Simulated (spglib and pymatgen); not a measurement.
A powder of Nb$_{3}$NiSe$_{6}$ is hexagonal.

Simulated powder pattern, Fe Kα, λ = 1.93735 Å (kinematic, ideal powder, no thermal factors, no anomalous dispersion; the 18 strongest lines at most, above 1 %, up to 2θ = 90°):

```
2θ (°)  I/Imax (%)
------  ----------
17.70           26
23.05          7.5
34.36          3.6
37.26          4.9
38.36           56
41.53           33
46.42           45
52.66          100
54.97          5.1
59.99          9.7
67.19           49
68.29          3.4
70.10          4.1
75.95           11
77.52           13
80.11          7.1
82.16          5.0
85.57          8.5
```

Question: Index the lines and give the lattice centring and cell parameters.

Answer: Centring P, a = b = 6.0648 Å, c = 12.5940 Å, α = β = 90.00°, γ = 120.00°. Lines: 17.70° (0002), 23.05° (1 0 -1 1), 34.36° (1 0 -1 3), 37.26° (1 1 -2 0), 38.36° (1 1 -2 1), 41.53° (1 1 -2 2), 46.42° (1 1 -2 3), 52.66° (1 1 -2 4), 54.97° (0006), 59.99° (1 1 -2 5), 67.19° (3 0 -3 0), 68.29° (1 1 -2 6), 70.10° (3 0 -3 2), 75.95° (0008), 77.52° (1 1 -2 7), 80.11° (2 2 -4 1), 82.16° (2 2 -4 2), 85.57° (2 2 -4 3). The structure behind the pattern has space group P6₃22 (No. 182); the lines alone need not fix it.

Coordinates from mp-1188620 of the Materials Project (computed, not measured). Analysis: spglib and pymatgen, 0.01 Å.
